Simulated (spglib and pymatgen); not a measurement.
Simulated powder pattern, Fe Kα, λ = 1.93735 Å (kinematic, ideal powder, no thermal factors, no anomalous dispersion; the 14 strongest lines at most, above 1 %, up to 2θ = 90°):

```
2θ (°)  I/Imax (%)
------  ----------
35.72           64
35.87           69
41.37          100
41.54           99
41.80           95
46.67           48
60.07           80
60.39           52
71.69           49
71.96           52
72.00           50
72.10           50
72.28           51
72.55           49
```

Question: Pick the candidate that matches the pattern.
A. Co2PS3, P2₁ (No. 4), a = 5.4313 Å, b = 5.4637 Å, c = 5.4843 Å, α = γ = 90.00°, β = 90.34°
B. Na3PS4, I-43m (No. 217), a = b = c = 6.9467 Å, α = β = γ = 90.00°
C. Tl3PS4, Pnma (No. 62), a = 8.9215 Å, b = 10.9217 Å, c = 9.1127 Å, α = β = γ = 90.00°
D. Li3PS4, Pnma (No. 62), a = 13.0328 Å, b = 8.0186 Å, c = 6.1718 Å, α = β = γ = 90.00°

Answer: A, Co2PS3, P2₁ (No. 4), a = 5.4313 Å, b = 5.4637 Å, c = 5.4843 Å, α = γ = 90.00°, β = 90.34°

Other candidates: Na3PS4, DFT-relaxed, Materials Project mp-985584; Li3PS4, DFT-relaxed, Materials Project mp-985583; Tl3PS4, DFT-relaxed, Materials Project mp-16848.

The structure is the DFT-relaxed one (GGA, GGA+U or r2SCAN) of Materials Project entry mp-1226453. By spglib and pymatgen, symprec 0.01 Å.
